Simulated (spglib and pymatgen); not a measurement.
Simulated powder pattern, Cu Kα1, λ = 1.54056 Å (kinematic, ideal powder, no thermal factors, no anomalous dispersion; the 14 strongest lines at most, above 1 %, up to 2θ = 90°):

```
2θ (°)  I/Imax (%)
------  ----------
22.45           18
37.08           69
43.78          100
45.84           13
53.44          1.2
58.68          5.0
66.83           26
71.48           31
78.97           22
83.37          4.3
```

Which structure gives this pattern?
A) Ni2Ge, P6₃/mmc (No. 194), a = b = 3.9798 Å, c = 5.0239 Å, α = β = 90.00°, γ = 120.00°
B) HfNi2, Fd-3m, origin choice 1 (No. 227), a = b = c = 6.8523 Å, α = β = γ = 90.00°
C) SiNi3, Pm-3m (No. 221), a = b = c = 3.4637 Å, α = β = γ = 90.00°
D) HfNi3, R-3m, hexagonal axes (No. 166), a = b = 5.2192 Å, c = 19.0841 Å, α = β = 90.00°, γ = 120.00°

B, HfNi2, Fd-3m, origin choice 1 (No. 227), a = b = c = 6.8523 Å, α = β = γ = 90.00°

Other candidates: SiNi3, DFT-relaxed, Materials Project mp-828; Ni2Ge, DFT-relaxed, Materials Project mp-1594; HfNi3, DFT-relaxed, Materials Project mp-7285.

Structure: Materials Project mp-30708, relaxed with DFT. (spglib and pymatgen; tolerance 0.01 Å.)
